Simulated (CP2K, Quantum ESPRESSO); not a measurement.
A CP2K input for a self-consistent single point of SrCaI4 (P1, 6 atoms in the cell) (DFT PBEsol, GPW, DZVP-MOLOPT-SR-GTH basis, GTH-PBE potentials (GTH_POTENTIALS)):

```
&GLOBAL
  PROJECT run
  RUN_TYPE ENERGY_FORCE
  PRINT_LEVEL LOW
&END GLOBAL
&FORCE_EVAL
  METHOD Quickstep
  STRESS_TENSOR ANALYTICAL
  &DFT
    BASIS_SET_FILE_NAME BASIS_MOLOPT
    POTENTIAL_FILE_NAME GTH_POTENTIALS
    &QS
      METHOD GPW
      EPS_DEFAULT 1E-11
    &END QS
    &MGRID
      CUTOFF 500
      REL_CUTOFF 60
      NGRIDS 5
    &END MGRID
    &SCF
      SCF_GUESS ATOMIC
      EPS_SCF 1E-7
      MAX_SCF 100
      ADDED_MOS 9
      &DIAGONALIZATION
        ALGORITHM STANDARD
      &END DIAGONALIZATION
      &MIXING
        METHOD BROYDEN_MIXING
        ALPHA 0.3
        NBUFFER 12
        BETA 1
      &END MIXING
    &END SCF
    &KPOINTS
      SCHEME MACDONALD 2 3 2 0.25 0 0.25
    &END KPOINTS
    &XC
      &XC_FUNCTIONAL
        &PBE
          PARAMETRIZATION PBESOL
        &END PBE
      &END XC_FUNCTIONAL
    &END XC
    &PRINT
      &MO
        EIGENVALUES T
        OCCUPATION_NUMBERS T
        NDIGITS 8
        FILENAME mo
        &EACH
          QS_SCF 0
        &END EACH
        ADD_LAST NUMERIC
      &END MO
      &MULLIKEN OFF
      &END MULLIKEN
    &END PRINT
  &END DFT
  &SUBSYS
    &CELL
      A 7.13512500 0.00000000 0.00000000
      B 0.00000000 4.56886800 0.00000000
      C -0.03131900 0.00000000 7.94710100
      PERIODIC XYZ
    &END CELL
    &COORD
      SCALED
      Sr       0.00132200     0.00308400    -0.00169100
      Ca       0.00124300     0.50009200     0.49819800
      I        0.23815300    -0.00134900     0.34718400
      I        0.76100000     0.00304400     0.65275100
      I        0.24960400     0.50046100     0.82448600
      I        0.74867900     0.49466800     0.17907100
    &END COORD
    &KIND Sr
      BASIS_SET DZVP-MOLOPT-SR-GTH-q10
      POTENTIAL GTH-PBE-q10
    &END KIND
    &KIND Ca
      BASIS_SET DZVP-MOLOPT-SR-GTH-q10
      POTENTIAL GTH-PBE-q10
    &END KIND
    &KIND I
      BASIS_SET DZVP-MOLOPT-SR-GTH-q7
      POTENTIAL GTH-PBE-q7
    &END KIND
  &END SUBSYS
  &PRINT
    &FORCES ON
    &END FORCES
    &STRESS_TENSOR ON
    &END STRESS_TENSOR
  &END PRINT
&END FORCE_EVAL
```

**Question.** Give the Quantum ESPRESSO input for the same structure, mesh, smearing and functional.

**Answer.** This is the input that was run; spellings and numerical settings could be chosen otherwise.

```fortran
&CONTROL
   calculation = 'scf'
   prefix = 'srcai4'
   outdir = './out'
   pseudo_dir = './'
   tprnfor = .true.
   tstress = .true.
/
&SYSTEM
   ibrav = 0
   nat = 6
   ntyp = 3
   ecutwfc = 70
   occupations = 'fixed'
   nbnd = 28
/
&ELECTRONS
   conv_thr = 1e-10
   mixing_beta = 0.3
/
ATOMIC_SPECIES
Sr    87.6200  Sr.upf
Ca    40.0780  Ca.upf
I    126.9045  I.upf
CELL_PARAMETERS {angstrom}
   7.13512500     0.00000000     0.00000000
   0.00000000     4.56886800     0.00000000
  -0.03131900     0.00000000     7.94710100
ATOMIC_POSITIONS {angstrom}
Sr    0.00948560    0.01409039   -0.01343855
Ca   -0.00673410    2.28485434    3.95922982
I     1.68837797   -0.00616340    2.75910631
I     5.40938662    0.01390763    5.18747813
I     1.75513366    2.28654025    6.55227352
I     5.33630993    2.26007280    1.42309532
K_POINTS {automatic}
2 3 2  0 0 0
```

Basis, cutoffs, solver keys and any potentials are the target program's own. This input uses DFT, PBEsol, plane waves, PseudoDojo standard norm-conserving (PBESOL) pseudopotentials.

The starting cell comes from a database of computed structures (which also holds hypothetical and non-ambient phases and stackings), without a prior relaxation at this level. Its atoms were displaced at random from the sites of space group no. 10. For this run, on top of that: lattice scaled by 0.98.
